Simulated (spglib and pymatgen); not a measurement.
## BaTb2O4 structure problem

```cif
data_Ba4O16Tb8
_chemical_formula_sum 'Ba4 Tb8 O16'
_space_group_name_H-M_alt 'Pnma'
_space_group_IT_number 62
_space_group_name_Hall '-P 2ac 2n'
_cell_length_a 10.46330
_cell_length_b 3.48065
_cell_length_c 12.17429
_cell_angle_alpha 90.000
_cell_angle_beta 90.000
_cell_angle_gamma 90.000
loop_
_space_group_symop_operation_xyz
  'x, y, z'
  '-x, -y, -z'
  '-x+1/2, -y, z+1/2'
  'x+1/2, y, -z+1/2'
  'x+1/2, -y+1/2, -z+1/2'
  '-x+1/2, y+1/2, z+1/2'
  '-x, y+1/2, -z'
  'x, -y+1/2, z'
loop_
_atom_site_label
_atom_site_type_symbol
_atom_site_symmetry_multiplicity
_atom_site_Wyckoff_symbol
_atom_site_fract_x
_atom_site_fract_y
_atom_site_fract_z
_atom_site_occupancy
Ba1 Ba 4 c 0.24713 0.75000 0.35087 1
Tb1 Tb 4 c 0.07454 0.75000 0.11095 1
Tb2 Tb 4 c 0.42244 0.25000 0.10953 1
O1 O 4 c 0.43004 0.25000 0.42565 1
O2 O 4 c 0.01867 0.25000 0.71737 1
O3 O 4 c 0.11602 0.25000 0.48204 1
O4 O 4 c 0.20971 0.25000 0.16018 1
```

Q: Treat the ions as point charges Ba +2, Tb +3, O -2: what are the Madelung potentials and the lattice sum per formula unit?

A: Ewald energy -193.08 eV per BaTb2O4 (-18630 kJ/mol). Potentials: Ba (4c) -18.19 V, Tb (4c at 0.075, 0.750, 0.111) -30.57 V, Tb (4c at 0.422, 0.250, 0.110) -30.64 V, O (4c at 0.430, 0.250, 0.426) 20.67 V, O (4c at 0.019, 0.250, 0.717) 20.74 V, O (4c at 0.116, 0.250, 0.482) 20.68 V, O (4c at 0.210, 0.250, 0.160) 21.00 V (zero of potential: the cell average). This is the point-charge term alone, without repulsion, polarisation or covalency.

Structure: Materials Project mp-18258, relaxed with DFT. Worked out with spglib and pymatgen to 0.01 Å.
